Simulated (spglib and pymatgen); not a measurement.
Space group I4/mmm (No. 139); a = b = 3.957 Å, c = 14.478 Å, α = β = γ = 90.00°

```tsv
atom	site	symmetry	x	y	z
La	2a	4/mmm	0.0000	0.0000	0.0000
I	4e	4mm	0.0000	0.0000	0.3687
```

### Question
Which lines does a powder of this crystal give with Cu Kα radiation (λ = 1.54184 Å)?

### Answer
Simulated powder pattern, Cu Kα, λ = 1.54184 Å (kinematic, ideal powder, no thermal factors, no anomalous dispersion; the 30 strongest lines at most, above 1 %, up to 2θ = 90°):

```tsv
2θ (°)	d (Å)	I/Imax (%)	hkl
12.23	7.239	23	(002)
23.31	3.817	2.3	(101)
24.60	3.619	4.7	(004)
29.19	3.060	100	(103)
31.99	2.798	53	(110)
34.37	2.610	7.7	(112)
37.26	2.413	4.4	(006)
38.53	2.337	32	(105)
40.76	2.214	4.7	(114)
45.87	1.978	19	(200)
47.66	1.908	3.0	(202)
49.74	1.833	1.5	(107)
49.91	1.827	7.5	(116)
50.43	1.810	6.8	(008)
52.73	1.736	2.2	(204)
55.30	1.661	33	(213)
60.52	1.530	4.2	(206)
60.97	1.520	15	(118)
61.41	1.510	16	(215)
66.89	1.399	6.2	(220)
70.53	1.335	9.9	(208)
74.60	1.272	6.7	(303)
76.07	1.251	8.6	(310)
76.24	1.249	7.9	(1 0 11)
77.41	1.233	1.5	(312)
79.14	1.210	2.0	(226)
79.93	1.200	3.8	(305)
81.38	1.183	1.2	(314)
87.91	1.111	3.1	(316)
88.30	1.107	5.7	(228)
```

Structure: Materials Project mp-23194, relaxed with DFT. Analysis: spglib and pymatgen, 0.01 Å.
